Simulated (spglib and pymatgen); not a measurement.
```cif
data_La8S16
_chemical_formula_sum 'La8 S16'
_space_group_name_H-M_alt 'Pna21'
_space_group_IT_number 33
_space_group_name_Hall 'P 2c -2n'
_cell_length_a 8.17193
_cell_length_b 4.15753
_cell_length_c 16.42150
_cell_angle_alpha 90.000
_cell_angle_beta 90.000
_cell_angle_gamma 90.000
loop_
_space_group_symop_operation_xyz
  'x, y, z'
  '-x, -y, z+1/2'
  '-x+1/2, y+1/2, z+1/2'
  'x+1/2, -y+1/2, z'
loop_
_atom_site_label
_atom_site_type_symbol
_atom_site_symmetry_multiplicity
_atom_site_Wyckoff_symbol
_atom_site_fract_x
_atom_site_fract_y
_atom_site_fract_z
_atom_site_occupancy
La1 La 4 a 0.13917 0.21929 0.85849 1
La2 La 4 a 0.12918 0.21876 0.13571 1
S1 S 4 a 0.10289 0.64422 0.49668 1
S2 S 4 a 0.39636 0.16207 0.49721 1
S3 S 4 a 0.12769 0.23958 0.67964 1
S4 S 4 a 0.11663 0.23698 0.31427 1
```

**Question.** How many optical modes are there at Γ, of which symmetry, and which show in IR and Raman spectra?

**Answer.** Point group mm2, 24 atoms in the primitive cell, 72 modes. Γ = 18A1 + 18A2 + 18B1 + 18B2. Acoustic: A1 + B1 + B2. IR active: 17A1 + 17B1 + 17B2. Raman active: 17A1 + 18A2 + 17B1 + 17B2. Silent: none. (Labels as in phonopy's character tables, standard setting.)

Structure: Materials Project mp-1190691, relaxed with DFT. Analysis: spglib and pymatgen, 0.01 Å.
